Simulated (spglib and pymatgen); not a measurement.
Space group Pnma (No. 62); a = 11.928 Å, b = 3.887 Å, c = 14.084 Å, α = β = γ = 90.00°

```json
[
 {"atom": "Lu", "site": "4c", "symmetry": ".m.", "x": "0.0590", "y": "0.7500", "z": "0.1123"},
 {"atom": "Lu", "site": "4c", "symmetry": ".m.", "x": "0.4149", "y": "0.2500", "z": "0.0986"},
 {"atom": "Pb", "site": "4c", "symmetry": ".m.", "x": "0.2392", "y": "0.7500", "z": "0.3352"},
 {"atom": "S", "site": "4c", "symmetry": ".m.", "x": "0.2031", "y": "0.2500", "z": "0.1654"},
 {"atom": "S", "site": "4c", "symmetry": ".m.", "x": "0.1240", "y": "0.2500", "z": "0.4703"},
 {"atom": "S", "site": "4c", "symmetry": ".m.", "x": "0.0303", "y": "0.2500", "z": "0.7152"},
 {"atom": "S", "site": "4c", "symmetry": ".m.", "x": "0.4108", "y": "0.2500", "z": "0.4261"}
]
```

Q: Generate every atomic position in the conventional cell.

A: 28 atoms, in fractional coordinates:

| atom | x | y | z |
|---|---|---|---|
| Lu | 0.0590 | 0.7500 | 0.1123 |
| Lu | 0.4410 | 0.2500 | 0.6123 |
| Lu | 0.5590 | 0.7500 | 0.3877 |
| Lu | 0.9410 | 0.2500 | 0.8877 |
| Lu | 0.0851 | 0.7500 | 0.5986 |
| Lu | 0.4149 | 0.2500 | 0.0986 |
| Lu | 0.5851 | 0.7500 | 0.9014 |
| Lu | 0.9149 | 0.2500 | 0.4014 |
| Pb | 0.2392 | 0.7500 | 0.3352 |
| Pb | 0.2608 | 0.2500 | 0.8352 |
| Pb | 0.7392 | 0.7500 | 0.1648 |
| Pb | 0.7608 | 0.2500 | 0.6648 |
| S | 0.2031 | 0.2500 | 0.1654 |
| S | 0.2969 | 0.7500 | 0.6654 |
| S | 0.7031 | 0.2500 | 0.3346 |
| S | 0.7969 | 0.7500 | 0.8346 |
| S | 0.1240 | 0.2500 | 0.4703 |
| S | 0.3760 | 0.7500 | 0.9703 |
| S | 0.6240 | 0.2500 | 0.0297 |
| S | 0.8760 | 0.7500 | 0.5297 |
| S | 0.0303 | 0.2500 | 0.7152 |
| S | 0.4697 | 0.7500 | 0.2152 |
| S | 0.5303 | 0.2500 | 0.7848 |
| S | 0.9697 | 0.7500 | 0.2848 |
| S | 0.0892 | 0.7500 | 0.9261 |
| S | 0.4108 | 0.2500 | 0.4261 |
| S | 0.5892 | 0.7500 | 0.5739 |
| S | 0.9108 | 0.2500 | 0.0739 |

The structure is the DFT-relaxed one (GGA, GGA+U or r2SCAN) of Materials Project entry mp-1192803. Worked out with spglib and pymatgen to 0.01 Å.
